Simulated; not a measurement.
Defect migration in Na3ScF6 (P2_1/c): Na vacancy, charge state -1. Computed with PBE, PAW (plane waves to 420 eV).

Cell of 80 host sites held at the relaxed PBE lattice; the Γ point alone; Fermi-Dirac width 0.01 eV, spin-restricted; finite-size errors left in. No zero-point or tunnelling terms. The charge state is imposed; whether it is stable for some Fermi level was not computed. Forms of the defect that were not tried may lie lower.

One image of a converged migration path:

```
Na23Sc8F48
1.0
   11.32591     0.00000    -0.03475
    0.00000    11.75879     0.00000
   -5.52235     0.00000     8.27262
Na Sc F
23 8 48
Direct
  0.13092   0.72664   0.24652
  0.63934   0.22510   0.26867
  0.63230   0.72323   0.25673
  0.36057   0.27573   0.72827
  0.35776   0.77906   0.73840
  0.86635   0.28252   0.74560
  0.86485   0.77313   0.74269
  0.35576   0.47058   0.23552
  0.33921   0.07165   0.24515
  0.86161   0.47407   0.23932
  0.86737   0.97747   0.22887
  0.12828   0.02755   0.75087
  0.14091   0.53057   0.75768
  0.63022   0.03004   0.75560
  0.63815   0.53060   0.75879
  0.23517   0.25612   0.97824
  0.25222   0.75803   0.00564
  0.76432   0.24990   0.01428
  0.74464   0.75349   0.99710
  0.25064   0.00045   0.50200
  0.24647   0.49882   0.49617
  0.73746   0.99836   0.49038
  0.75376   0.50372   0.50200
  0.99957   0.24910   0.49583
  0.99681   0.74991   0.49766
  0.51166   0.25687   0.52154
  0.49605   0.75019   0.49924
  0.99193   0.00012   0.98633
  0.00178   0.50268   0.00116
  0.49647   0.00239   0.00081
  0.50150   0.50132   0.00354
  0.13181   0.38769   0.58612
  0.11875   0.89189   0.57225
  0.63062   0.39856   0.57867
  0.62430   0.88886   0.58531
  0.42069   0.10105   0.49387
  0.37986   0.60264   0.42640
  0.87216   0.10698   0.41341
  0.87435   0.60687   0.41892
  0.37759   0.14738   0.92209
  0.37927   0.64495   0.92756
  0.86787   0.14063   0.91095
  0.87051   0.64254   0.92167
  0.13152   0.36905   0.06934
  0.09075   0.84644   0.04164
  0.62616   0.36039   0.08579
  0.62346   0.86139   0.08538
  0.34198   0.34108   0.47420
  0.31898   0.82995   0.45389
  0.82848   0.34172   0.45055
  0.82174   0.83472   0.44778
  0.17062   0.15012   0.56948
  0.17015   0.65620   0.55827
  0.68030   0.17100   0.54911
  0.67269   0.65983   0.55833
  0.15779   0.08216   0.00315
  0.17262   0.59916   0.05971
  0.67132   0.09061   0.05354
  0.67459   0.59245   0.05832
  0.32694   0.41624   0.95479
  0.32186   0.90851   0.92860
  0.82856   0.41092   0.94395
  0.81984   0.92115   0.95869
  0.44879   0.46863   0.77668
  0.44974   0.96745   0.77500
  0.95028   0.47473   0.77119
  0.92847   0.96407   0.75423
  0.07823   0.02463   0.22467
  0.05050   0.53657   0.22826
  0.53952   0.03967   0.22485
  0.55245   0.53162   0.23267
  0.04269   0.21964   0.72212
  0.05162   0.71691   0.72661
  0.57410   0.23274   0.75266
  0.54909   0.71599   0.73036
  0.43199   0.26380   0.27613
  0.44642   0.77646   0.27344
  0.94010   0.28977   0.27262
  0.94557   0.78418   0.26977
```
Cell charge -1.

Problem. Which atoms (counted from 1) feel the largest forces?

Solution. 
| atom | element | Fx | Fy | Fz (eV/Å) |
|---|---|---|---|---|
| 9 | Na | 0.37 | -0.31 | -0.01 |
| 28 | Sc | 0.01 | 0.05 | 0.06 |
| 26 | Sc | -0.03 | 0.02 | -0.06 |
| 70 | F | -0.06 | 0.00 | 0.01 |
| 68 | F | -0.04 | -0.04 | -0.02 |
| 58 | F | -0.02 | 0.01 | 0.04 |
| 16 | Na | -0.02 | -0.01 | 0.03 |
| 20 | Na | -0.01 | 0.03 | -0.03 |
